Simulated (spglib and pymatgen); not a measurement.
Space group Pnma (No. 62); a = 5.357 Å, b = 5.325 Å, c = 16.694 Å, α = β = γ = 90.00°

| atom | site | symmetry | x | y | z |
|---|---|---|---|---|---|
| Dy | 4c | .m. | 0.0162 | 0.7500 | 0.1381 |
| Dy | 4c | .m. | 0.0141 | 0.2500 | 0.3533 |
| P | 8d | 1 | 0.2953 | 0.0392 | 0.0028 |
| S | 4c | .m. | 0.0149 | 0.7500 | 0.3111 |
| S | 4c | .m. | 0.0105 | 0.2500 | 0.1840 |

Problem. Which reflections appear in the electron diffraction pattern down [1 -1 0]?

Solution. one of each Friedel pair, out to 0.53 1/Å (kinematic intensities, thin crystal, no double diffraction; above 0.5 % of the strongest):

```csv
hkl,g (1/Å),d (Å),I (%)
002,0.120,8.347,1.2
004,0.240,4.174,20
112,0.291,3.441,30
1 1 -2,0.291,3.441,30
113,0.320,3.125,1.5
1 1 -3,0.320,3.125,1.5
006,0.359,2.782,100
115,0.400,2.501,1.1
1 1 -5,0.400,2.501,1.1
116,0.446,2.240,44
1 1 -6,0.446,2.240,44
008,0.479,2.087,12
220,0.530,1.888,82
221,0.533,1.876,1.3
2 2 -1,0.533,1.876,1.3
```

Coordinates from mp-1192185 of the Materials Project (computed, not measured). Worked out with spglib and pymatgen to 0.01 Å.
